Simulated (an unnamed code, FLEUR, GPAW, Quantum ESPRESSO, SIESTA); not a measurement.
**CaPbF6 (P1, 8 atoms in the cell) computed with different codes at matched settings**

Self-consistent single point.

```
CaPbF6
1.0
    0.00000     4.31698     4.31698
    4.31698     0.00000     4.31698
    4.31698     4.31698     0.00000
Ca Pb F
1 1 6
Cartesian
  4.31740   4.31632   4.29320
 -0.01463  -0.01927   0.02934
  4.31220   4.32696   6.54805
  4.32880   4.29279   2.05109
  6.56525   4.29281   4.29057
  2.08295   4.34569   4.32301
  4.31336   6.54741   4.33205
  4.31356   2.11619   4.35160
```

All programs got the same cell, k-point mesh and kind of occupations (in the unnamed code's words: kpoints.mp_grid.grid = 3 3 3; scf.occupations.method = fermi_dirac; scf.occupations.width = 0.0007 Ry); potentials, basis and cutoffs are each program's usual ones.

```json
[
 {"code": "unnamed code", "model": "PBEsol, PAW files made with PBE", "pressure (GPa)": "-0.63", "largest force (eV/Å)": "1.584", "gap on the mesh (eV)": "3.505", "cutoff": "30.9 Ry"},
 {"code": "SIESTA", "model": "GGA PBEsol, numerical atomic orbitals TZP, PseudoDojo PBEsol standard norm-conserving potentials (rewritten from UPF to PSML)", "pressure (GPa)": "-0.77", "largest force (eV/Å)": "1.857", "gap on the mesh (eV)": "3.066", "cutoff": "grid 350 Ry"},
 {"code": "Quantum ESPRESSO", "model": "PBEsol, GBRV 1.5 ultrasoft (PBESOL) pseudopotentials", "pressure (GPa)": "-0.90", "largest force (eV/Å)": "1.556", "gap on the mesh (eV)": "3.474", "cutoff": "40 Ry"},
 {"code": "GPAW", "model": "PBEsol, GPAW PAW datasets PBEsol (made by gpaw-setup)", "pressure (GPa)": "–", "largest force (eV/Å)": "1.563", "gap on the mesh (eV)": "3.547", "cutoff": "900 eV"},
 {"code": "FLEUR", "model": "PBEsol, all-electron FLAPW (FLEUR), scalar-relativistic valence", "pressure (GPa)": "–", "largest force (eV/Å)": "–", "gap on the mesh (eV)": "3.495", "cutoff": "Kmax 4.6 1/bohr"}
]
```

Size of the force on each atom (eV/Å): Sizes of forces hide their directions.

| code | Ca1 | Pb2 | F3 | F4 | F5 | F6 | F7 | F8 |
|---|---|---|---|---|---|---|---|---|
| unnamed code | 0.220 | 1.584 | 0.449 | 0.673 | 0.215 | 0.303 | 0.067 | 0.702 |
| SIESTA | 0.198 | 1.857 | 0.636 | 0.671 | 0.143 | 0.493 | 0.077 | 1.030 |
| Quantum ESPRESSO | 0.217 | 1.556 | 0.490 | 0.609 | 0.163 | 0.347 | 0.045 | 0.742 |
| GPAW | 0.218 | 1.563 | 0.555 | 0.545 | 0.103 | 0.414 | 0.083 | 0.813 |

A dash marks a value that a program does not give, or that is left out as unsure.

Gaps are read on the mesh.

The spread over the programs that give each value: pressure within 0.27 GPa; largest force within 0.301 eV/Å; gap on the mesh within 0.481 eV.

The starting cell comes from a database of computed structures (which also holds hypothetical and non-ambient phases and stackings), without a prior relaxation at this level. Its atoms were displaced at random from the sites of space group no. 225. On the unnamed code's run: Spin-orbit coupling is off. In the base run, forces exceed 1 eV/Å.

Problem. Why do the programs differ, and what cannot be compared?

Solution. Differences of this kind can come from the potentials, where these differ, and from what each basis and cutoff leave unconverged. The zero of total energies and Fermi levels follows the potentials and each program's conventions, so they are not compared here. SIESTA uses small atom-centred bases, whose incompleteness enters pressures, forces and empty levels differently from a plane-wave cutoff. FLEUR treats all electrons, but the usual bases taken here (sphere radii, linearisation, local orbitals, empty states) were not tested for convergence, so the values are no reference for the others. The unnamed code's pressure is given at a fixed set of plane waves, as the other plane-wave codes print theirs; with its correction for the finite basis it is -0.35 GPa (the shift of 0.28 GPa shows how far the cutoff is from converged). The unnamed code's smearing width was typed in Ry to four decimals, so it matches the others to a few per cent. The pressure of GPAW is left out: its cutoff lies under the one at which its stress was checked. In the gap, SIESTA (by 0.440) lies more than 0.12 eV from the median of the plane-wave programs. In the force vectors, SIESTA (by 0.297) lies more than 0.08 eV/Å from the median of the plane-wave programs.

Left out of this page: ABINIT (stopped by limits of time or memory); CP2K (unsound by tests on forces, stress, charge or solver warnings).

The unnamed code is a program for electronic structure.

Keys are those of the unnamed code.
